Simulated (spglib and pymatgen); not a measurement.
SrTcO3: one structure

An unreduced description of a crystal follows.

```
CELL_PARAMETERS angstrom
     -1.19524    -0.49620    -5.46395
      3.95878     1.00127    -3.81376
      6.63641    -2.62665    10.29215
ATOMIC_POSITIONS crystal
  O  0.57537 0.92305 0.49878
  O  0.57537 0.42305 0.49878
  O  0.74140 0.35529 0.02929
  O  0.00087 0.42305 0.92428
  O  0.00087 0.92305 0.92428
  O  0.83484 0.49081 0.39377
  Sr 0.05303 0.91808 0.46650
  Sr 0.52321 0.92802 0.95656
  Tc 0.28812 0.42305 0.71153
  Tc 0.78812 0.42305 0.21153
```

Task: Find the space group, the conventional cell and the occupied Wyckoff positions.

Result: Orthorhombic, point group mmm, Pearson symbol oI20; the primitive cell holds 10 atoms. Sites, in one of the equivalent choices of origin:

Space group Imma (No. 74); a = 5.5874 Å, b = 7.9164 Å, c = 5.6770 Å, α = β = γ = 90.00°

```csv
atom,site,symmetry,x,y,z
Sr,4e,mm2,0.0000,0.2500,0.4950
Tc,4a,2/m..,0.0000,0.0000,0.0000
O,4e,mm2,0.0000,0.7500,0.0678
O,8g,.2.,0.2500,0.0373,0.2500
```

Coordinates from mp-1079334 of the Materials Project (computed, not measured). By spglib and pymatgen, symprec 0.01 Å.
